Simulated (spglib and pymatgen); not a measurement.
LaTb₃ structure problem

LaTb₃: hexagonal, a = 7.3738 Å, b = 7.3738 Å, c = 5.8954 Å, α = 90.00°, β = 90.00°, γ = 120.00°.

### Question
Compute d for (3 -1 -1) and (3 -2 0) and their interplanar angle.

### Answer
d(3 -1 -1) = 2.234 Å, d(3 -2 0) = 2.414 Å, angle between normals 30.8°; both lie in the zone [-2 -3 -3].

### Question
Compute d for (321) and (2 3 -2) and their interplanar angle.

### Answer
d(321) = 1.422 Å, d(2 3 -2) = 1.312 Å, angle between normals 42.4°; both lie in the zone [-7 8 5].

### Question
Compute d for (131) and (331) and their interplanar angle.

### Answer
d(131) = 1.696 Å, d(331) = 1.203 Å, angle between normals 16.4°; both lie in the zone [0 1 -3].

Coordinates from mp-972257 of the Materials Project (computed, not measured). Analysis: spglib and pymatgen, 0.01 Å.
